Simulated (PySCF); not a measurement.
Gas-phase reaction: 4 CH₂F = CHF + C₂H₅F + CH₂F₂

Energies from PySCF, thermal terms from the rigid-rotor harmonic-oscillator model, ideal gas at 1 bar. † marks an energy on the PBE0/def2-TZVP geometry and frequencies; other levels use their own. CCSD(T) freezes the core. 6-31G* has spherical d functions here. Open shells (unrestricted): CH₂F (multiplicity 2); the rest are closed-shell singlets. CH₂F, CHF: computed as isolated molecules; such fragments, hydroxides, amides, oligomers or adducts are transient or little studied in the gas. CCSD(T) isn't extrapolated to the basis-set limit; its ΔH°(298 K) is -444.9 kJ in def2-SVP and -449.1 kJ in def2-TZVPP. The harmonic model lacks anharmonicity and excited electronic states, which grow with temperature; levels with a mode under 35 cm⁻¹ are left out. Internal rotation in C₂H₅F is treated as a harmonic vibration of one conformer, which makes the entropy rough.

ΔH° and ΔS° at 298 K: CCSD(T)/def2-SVP† -445 kJ, -211 J/K; HF/6-31G* -283 kJ, -205 J/K; PBE0/def2-TZVP -400 kJ, -211 J/K; ωB97M-V/def2-TZVP† -457 kJ, -211 J/K; ωB97X-V/def2-TZVP† -446 kJ, -211 J/K.

### Question
With the heat capacities included, give log10 K (1 bar) at 500, 800, 1400, 2000, 2500 K from CCSD(T)/def2-SVP†, HF/6-31G*, PBE0/def2-TZVP, ωB97M-V/def2-TZVP†, ωB97X-V/def2-TZVP†.

### Answer
```
T (K)  CCSD(T)/def2-SVP†  HF/6-31G*  PBE0/def2-TZVP  ωB97M-V/def2-TZVP†  ωB97X-V/def2-TZVP†
-----  -----------------  ---------  --------------  ------------------  ------------------
500                 35.3       18.8            30.7                36.5                35.4
800                 17.7        7.5            14.8                18.4                17.7
1400                 5.1       -0.6             3.4                 5.5                 5.1
2000                 0.1       -3.7            -1.1                 0.4                 0.1
2500                -2.2       -5.2            -3.1                -1.9                -2.2
```
